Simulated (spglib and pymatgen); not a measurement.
## CeMg$_{2}$ in Fd-3m

Space group Fd-3m, origin choice 1 (No. 227); a = b = c = 8.6251 Å, α = β = γ = 90.00°

| atom | site | symmetry | x | y | z |
|---|---|---|---|---|---|
| Ce | 8a | -43m | 0.0000 | 0.0000 | 0.0000 |
| Mg | 16d | .-3m | 0.6250 | 0.6250 | 0.6250 |

### Question
Decompose the zone-centre vibrations into irreducible representations and say which are IR or Raman active.

### Answer
Point group m-3m, 6 atoms in the primitive cell, 18 modes. Γ = T2g + A2u + Eu + 3T1u + T2u. Acoustic: T1u. IR active: 2T1u. Raman active: T2g. Silent: A2u + Eu + T2u. (Labels as in phonopy's character tables, standard setting.)

Structure: Materials Project mp-21419, relaxed with DFT. Analysis: spglib and pymatgen, 0.01 Å.
